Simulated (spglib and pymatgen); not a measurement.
Space group I4₁/amd, origin choice 1 (No. 141); a = 7.2241 Å, b = 7.2241 Å, c = 6.3537 Å, α = 90.00°, β = 90.00°, γ = 90.00°

| atom | site | symmetry | x | y | z |
|---|---|---|---|---|---|
| Gd | 4b | -4m2 | 0.0000 | 0.0000 | 0.5000 |
| V | 4a | -4m2 | 0.0000 | 0.0000 | 0.0000 |
| O | 16h | .m. | 0.1828 | 0.0000 | 0.1727 |

Task: Do the factor-group analysis of the Γ-point phonons.

Result: Point group 4/mmm, 12 atoms in the primitive cell, 36 modes. Γ = 2A1g + A2g + 4B1g + B2g + 5Eg + A1u + 4A2u + B1u + 2B2u + 5Eu. Acoustic: A2u + Eu. IR active: 3A2u + 4Eu. Raman active: 2A1g + 4B1g + B2g + 5Eg. Silent: A2g + A1u + B1u + 2B2u. (Labels as in phonopy's character tables, standard setting.)

Coordinates from mp-22024 of the Materials Project (computed, not measured). Analysis: spglib and pymatgen, 0.01 Å.
